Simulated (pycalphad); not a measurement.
Phase fractions of Cr-32.47Al (wt.%)

All values are pycalphad results on the COST 507 light-alloy database (1999) (1 atm), not direct measurements. The database dates from 1999; later assessments differ in places, in temperatures and in the compounds included. Phase fractions are per mole of atoms. Kinetics are ignored, which matters at the lower temperatures.

```json
[
 {"T (K)": "1900", "liquid": "1.000", "bcc": "-", "AL8CR5_H": "-", "AL8CR5_L": "-", "ALCR2": "-"},
 {"T (K)": "1800", "liquid": "0.903", "bcc": "0.097", "AL8CR5_H": "-", "AL8CR5_L": "-", "ALCR2": "-"},
 {"T (K)": "1700", "liquid": "0.527", "bcc": "0.473", "AL8CR5_H": "-", "AL8CR5_L": "-", "ALCR2": "-"},
 {"T (K)": "1600", "liquid": "0.229", "bcc": "0.771", "AL8CR5_H": "-", "AL8CR5_L": "-", "ALCR2": "-"},
 {"T (K)": "1500", "liquid": "-", "bcc": "0.744", "AL8CR5_H": "0.256", "AL8CR5_L": "-", "ALCR2": "-"},
 {"T (K)": "1400", "liquid": "-", "bcc": "0.713", "AL8CR5_H": "0.287", "AL8CR5_L": "-", "ALCR2": "-"},
 {"T (K)": "1300", "liquid": "-", "bcc": "0.631", "AL8CR5_H": "-", "AL8CR5_L": "0.369", "ALCR2": "-"},
 {"T (K)": "1200", "liquid": "-", "bcc": "0.571", "AL8CR5_H": "-", "AL8CR5_L": "0.429", "ALCR2": "-"},
 {"T (K)": "1100", "liquid": "-", "bcc": "-", "AL8CR5_H": "-", "AL8CR5_L": "0.524", "ALCR2": "0.476"},
 {"T (K)": "1000", "liquid": "-", "bcc": "-", "AL8CR5_H": "-", "AL8CR5_L": "0.524", "ALCR2": "0.476"},
 {"T (K)": "900", "liquid": "-", "bcc": "-", "AL8CR5_H": "-", "AL8CR5_L": "0.524", "ALCR2": "0.476"},
 {"T (K)": "800", "liquid": "-", "bcc": "-", "AL8CR5_H": "-", "AL8CR5_L": "0.524", "ALCR2": "0.476"},
 {"T (K)": "700", "liquid": "-", "bcc": "-", "AL8CR5_H": "-", "AL8CR5_L": "0.524", "ALCR2": "0.476"},
 {"T (K)": "600", "liquid": "-", "bcc": "-", "AL8CR5_H": "-", "AL8CR5_L": "0.524", "ALCR2": "0.476"},
 {"T (K)": "500", "liquid": "-", "bcc": "-", "AL8CR5_H": "-", "AL8CR5_L": "0.524", "ALCR2": "0.476"}
]
```

Database names, with the compositions (at.%) that they take in these runs: AL8CR5_H: Al 62 Cr 38; AL8CR5_L: Al 62 Cr 38; ALCR2: Cr 67 Al 33.
